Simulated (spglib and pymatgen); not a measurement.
```cif
data_Ba8Zn104
_chemical_formula_sum 'Ba8 Zn104'
_space_group_name_H-M_alt 'Fm-3c'
_space_group_IT_number 226
_space_group_name_Hall '-F 4a 2 3'
_cell_length_a 12.21101
_cell_length_b 12.21101
_cell_length_c 12.21101
_cell_angle_alpha 90.000
_cell_angle_beta 90.000
_cell_angle_gamma 90.000
loop_
_atom_site_label
_atom_site_type_symbol
_atom_site_symmetry_multiplicity
_atom_site_Wyckoff_symbol
_atom_site_fract_x
_atom_site_fract_y
_atom_site_fract_z
_atom_site_occupancy
Ba1 Ba 8 a 0.25000 0.25000 0.25000 1
Zn1 Zn 96 i 0.00000 0.17860 0.11963 1
Zn2 Zn 8 b 0.00000 0.00000 0.00000 1
```

Q: Which lines does a powder of this crystal give with neutron radiation (λ = 1.5401 Å)?

A: Simulated powder pattern, neutron, λ = 1.5401 Å (kinematic, ideal powder, no thermal factors, coherent scattering alone; the 30 strongest lines at most, above 1 %, up to 2θ = 90°):

```
2θ (°)  d (Å)  I/Imax (%)             hkl
------  -----  ----------  --------------
14.49   6.106          13           (200)
29.22   3.053         1.0           (400)
32.76   2.730          15           (420)
35.99   2.493          43           (422)
41.80   2.159         4.2           (440)
43.81   2.064         100           (531)
44.47   2.035          41     (600)+(442)
47.01   1.931          10           (620)
51.81   1.763         9.1           (444)
54.10   1.693         8.5           (640)
56.32   1.632         7.4           (642)
60.60   1.526         9.8           (800)
62.67   1.481          11     (644)+(820)
64.70   1.439         8.3     (660)+(822)
66.20   1.410         4.1           (751)
70.13   1.340          33           (753)
70.62   1.332         3.1           (842)
72.54   1.302         4.0           (664)
73.97   1.280          22           (931)
76.32   1.246          23           (844)
78.19   1.221          18  (860)+(10 0 0)
80.05   1.197          15  (862)+(10 2 0)
81.43   1.180          19           (951)
81.89   1.175         1.5  (666)+(10 2 2)
85.10   1.139          40           (953)
85.56   1.134         6.9  (864)+(10 4 0)
87.39   1.115         6.0        (10 4 2)
```

The structure is the DFT-relaxed one (GGA, GGA+U or r2SCAN) of Materials Project entry mp-672225. (spglib and pymatgen; tolerance 0.01 Å.)
